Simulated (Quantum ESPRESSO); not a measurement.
Quantum ESPRESSO is run on ZnGa₂Te₄ (I-4m2, 7 atoms in the cell), and the run fails. The aim is a self-consistent single point with DFT, PBEsol, plane waves, GBRV 1.5 ultrasoft (PBESOL) pseudopotentials.

Cell that was meant: a = 6.9820 Å, b = 6.9820 Å, c = 6.9820 Å, α = 130.75°, β = 130.75°, γ = 72.21°.

Part of the input:

```fortran
Zn    65.3800  zn_pbesol_v1.uspp.F.UPF
Ga    69.7230  ga_pbesol_v1.4.uspp.F.UPF
Te   127.6000  te_pbesol_v1.uspp.F.UPF
ATOMIC_POSITIONS {crystal}
Zn    0.000000000    0.000000000    0.000000000
Ga    0.000000000    0.000000000    5.641080000
Ga    2.909165000    0.000000000    2.820540000
Te    2.909165000    0.000000000    0.030462000
Te    2.909165000    0.000000000    5.610618000
Te    0.000000000    0.000000000    8.478769000
Te    0.000000000    0.000000000    2.803391000
K_POINTS {automatic}
4 4 4  0 0 0
CELL_PARAMETERS {bohr}
```

Output (repeated stretches shortened):

```
     G-vector sticks info
     --------------------
     sticks:   dense  smooth     PW     G-vecs:    dense   smooth      PW
     Sum        3303    2621    829                86101    61467   10847

     bravais-lattice index     =            0
     lattice parameter (alat)  =      13.1941  a.u.
     unit-cell volume          =    1288.7111 (a.u.)^3
   [... lines left out ...]
     Using radial grid of  891 points,  5 beta functions with:
     Q(r) pseudized with  6 coefficients,  rinner =    1.800   1.800   1.800
                                                       1.800   1.800

     atomic species   valence    mass     pseudopotential
     Zn               20.00    65.38000     Zn( 1.00)
     Ga               19.00    69.72300     Ga( 1.00)
     Te                6.00   127.60000     Te( 1.00)

     No symmetry found

   Cartesian axes

     site n.     atom                  positions (alat units)
         1        Zn     tau(   1) = (   0.0000000   0.0000000   0.0000000  )
         2        Ga     tau(   2) = (   2.3504501   2.3504501  -4.5576916  )
         3        Ga     tau(   3) = (  -0.0369271   2.3873771   0.0716043  )
         4        Te     tau(   4) = (  -1.1994596   1.2248446   2.3258384  )
         5        Te     tau(   5) = (   1.1256054   3.5499097  -2.1826299  )
         6        Te     tau(   6) = (   3.5328205   3.5328205  -6.8503929  )
         7        Te     tau(   7) = (   1.1680796   1.1680796  -2.2649903  )

     number of k points=    36  Marzari-Vanderbilt smearing, width (Ry)=  0.0100
                       cart. coord. in units 2pi/alat
        k(    1) = (   0.0000000   0.0000000   0.0000000), wk =   0.0312500
        k(    2) = (   0.3000000   0.3000000   0.0000000), wk =   0.0625000
        k(    3) = (  -0.6000000  -0.6000000   0.0000000), wk =   0.0312500
   [... 33 lines left out ...]

     Dense  grid:    86101 G-vectors     FFT dimensions: (  72,  72,  72)

     Smooth grid:    61467 G-vectors     FFT dimensions: (  60,  60,  60)

     Initial potential from superposition of free atoms

     starting charge      79.9991, renormalised to      82.0000

 %%%%%%%%%%%%%%%%%%%%%%%%%%%%%%%%%%%%%%%%%%%%%%%%%%%%%%%%%%%%%%%%%%%%%%%%%%%%%%
     Error in routine cdiaghg (99):
     S matrix not positive definite
 %%%%%%%%%%%%%%%%%%%%%%%%%%%%%%%%%%%%%%%%%%%%%%%%%%%%%%%%%%%%%%%%%%%%%%%%%%%%%%

     stopping ...
```

**Question.** From the messages shown, name the fault and mend the input.

**Answer.** The fault is fractional and Cartesian coordinates mixed up; here the program stops on it instead of giving results. To fix it, make label and numbers agree, by changing either. The program stopped before any SCF iteration.

An input that runs soundly differs in these lines (not the only fix; some lines may just follow from the change or write a value another way):
```diff
-ATOMIC_POSITIONS {crystal}
+ATOMIC_POSITIONS {angstrom}
-Te    2.909165000    0.000000000    0.030462000
-Te    2.909165000    0.000000000    5.610618000
-Te    0.000000000    0.000000000    8.478769000
-Te    0.000000000    0.000000000    2.803391000
+Te    2.909165000    0.000000000    0.030461832
+Te    2.909165000    0.000000000    5.610618168
+Te    0.000000000    0.000000000    8.478768883
+Te    0.000000000    0.000000000    2.803391117
```

With that input, the run converged in 20 iterations: free energy E − TS -19007.2139 eV; Fermi level (on the code's own zero) 6.72 eV; pressure -3.00 GPa; largest force (vector length) 0.150 eV/Å (DFT, PBEsol, plane waves, GBRV 1.5 ultrasoft (PBESOL) pseudopotentials).

On the sound input: the starting cell comes from a database of computed structures (which also holds hypothetical and non-ambient phases and stackings), without a prior relaxation at this level. With a pressure of about -3 GPa the cell is away from its equilibrium volume at this level. The run gives no clean gap (levels at the Fermi energy touch, overlap or are partly filled at this smearing), which alone does not show that the compound is a metal.
